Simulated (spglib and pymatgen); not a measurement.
Simulated powder pattern, Cu Kα, λ = 1.54184 Å (kinematic, ideal powder, no thermal factors, no anomalous dispersion; the 14 strongest lines at most, above 1 %, up to 2θ = 90°):

| 2θ (°) | I/Imax (%) |
|---|---|
| 25.39 | 14 |
| 35.60 | 25 |
| 35.60 | 71 |
| 36.34 | 27 |
| 37.60 | 100 |
| 38.32 | 29 |
| 42.56 | 44 |
| 43.19 | 18 |
| 45.81 | 38 |
| 48.20 | 12 |
| 59.83 | 13 |
| 61.21 | 15 |
| 70.09 | 23 |
| 79.26 | 12 |

Problem. Which structure gives this pattern?
A. HfBRh3, Pm-3m (No. 221), a = b = c = 4.0953 Å, α = β = γ = 90.00°
B. EuGe3Rh, I4mm (No. 107), a = b = 4.4098 Å, c = 10.0700 Å, α = β = γ = 90.00°
C. HfGeRh, Pnma (No. 62), a = 6.5413 Å, b = 3.9615 Å, c = 7.5495 Å, α = β = γ = 90.00°
D. HfGeRh, P-62m (No. 189), a = b = 6.5703 Å, c = 3.9136 Å, α = β = 90.00°, γ = 120.00°

Solution. C, HfGeRh, Pnma (No. 62), a = 6.5413 Å, b = 3.9615 Å, c = 7.5495 Å, α = β = γ = 90.00°

Other candidates: EuGe3Rh, DFT-relaxed, Materials Project mp-1069658; HfGeRh, DFT-relaxed, Materials Project mp-1079167; HfBRh3, DFT-relaxed, Materials Project mp-1017578.

Coordinates from mp-1102945 of the Materials Project (computed, not measured). By spglib and pymatgen, symprec 0.01 Å.
